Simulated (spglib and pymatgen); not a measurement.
# Na(Cu2Sb)2 in R-3m

Space group R-3m, hexagonal axes (No. 166); a = 4.238 Å, b = 4.238 Å, c = 25.298 Å, α = 90.00°, β = 90.00°, γ = 120.00°

| atom | site | symmetry | x | y | z |
|---|---|---|---|---|---|
| Na | 3a | -3m | 0.0000 | 0.0000 | 0.0000 |
| Cu | 6c | 3m | 0.0000 | 0.0000 | 0.1433 |
| Cu | 6c | 3m | 0.0000 | 0.0000 | 0.4502 |
| Sb | 6c | 3m | 0.0000 | 0.0000 | 0.2487 |

Question: Describe the stacking of atomic layers parallel to (012) and the surface mesh of an ideal cut.

Answer: Surface mesh 4.238 Å × 8.781 Å, angle 90.0°, area 37.21 Å². The stacking repeats (up to a lateral shift) every 3.525 Å. Layers (atoms within 0.1 Å grouped), per mesh:

```csv
layer,height (Å),atoms,gap to next (Å)
1,0.01,Sb2,0.75
2,0.76,Cu,0.66
3,1.42,Cu,0.35
4,1.77,Na,0.35
5,2.12,Cu,0.66
6,2.78,Cu,0.75
```

Coordinates from mp-8607 of the Materials Project (computed, not measured). Worked out with spglib and pymatgen to 0.01 Å.
